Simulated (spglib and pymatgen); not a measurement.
Total pair distribution g(r) of the ideal crystal, all pairs weighted alike, broadened by a Gaussian of σ = 0.08 Å:

```
r (Å) | g(r)
      1.9 |  0.00
      2.0 |  0.02
      2.1 | #### 0.52
      2.2 | ###################### 3.23
      2.3 | ############################## 4.34
      2.4 | ######### 1.28
      2.5 | # 0.08
      2.6 |  0.00
      2.7 |  0.00
      2.8 |  0.00
      2.9 |  0.00
      3.0 |  0.01
      3.1 | # 0.14
      3.2 | ##### 0.66
      3.3 | ########## 1.40
      3.4 | ############# 1.84
      3.5 | ############### 2.11
      3.6 | ################ 2.34
      3.7 | ############## 2.00
      3.8 | ######### 1.27
      3.9 | ##### 0.78
      4.0 | #### 0.57
      4.1 | #### 0.60
      4.2 | ###### 0.90
      4.3 | ######### 1.24
      4.4 | ########## 1.44
      4.5 | ########## 1.39
      4.6 | ###### 0.80
      4.7 | #### 0.59
      4.8 | #### 0.54
      4.9 | ### 0.42
      5.0 | #### 0.56
      5.1 | ##### 0.78
      5.2 | #### 0.53
      5.3 | ### 0.38
      5.4 | #### 0.59
      5.5 | ######## 1.10
      5.6 | ######### 1.30
      5.7 | ######## 1.23
      5.8 | ######### 1.26
      5.9 | ######### 1.36
      6.0 | ############# 1.82
```

Problem. Pick the candidate that matches the pair distribution.
A. As2S3, P2₁/c (No. 14), a = 4.4718 Å, b = 10.0422 Å, c = 12.1989 Å, α = γ = 90.00°, β = 110.99°
B. PbS, R3m, hexagonal axes (No. 160), a = b = 4.2253 Å, c = 10.3558 Å, α = β = 90.00°, γ = 120.00°
C. HgS, P6₃mc (No. 186), a = b = 4.1964 Å, c = 6.8703 Å, α = β = 90.00°, γ = 120.00°
D. Sb2S3, Pmn2₁ (No. 31), a = 3.8774 Å, b = 12.2011 Å, c = 11.2143 Å, α = β = γ = 90.00°

Solution. A, As2S3, P2₁/c (No. 14), a = 4.4718 Å, b = 10.0422 Å, c = 12.1989 Å, α = γ = 90.00°, β = 110.99°

Other candidates: Sb2S3, DFT-relaxed, Materials Project mp-1189633; PbS, DFT-relaxed, Materials Project mp-1057015; HgS, DFT-relaxed, Materials Project mp-973676.

The structure is the DFT-relaxed one (GGA, GGA+U or r2SCAN) of Materials Project entry mp-641. (spglib and pymatgen; tolerance 0.01 Å.)
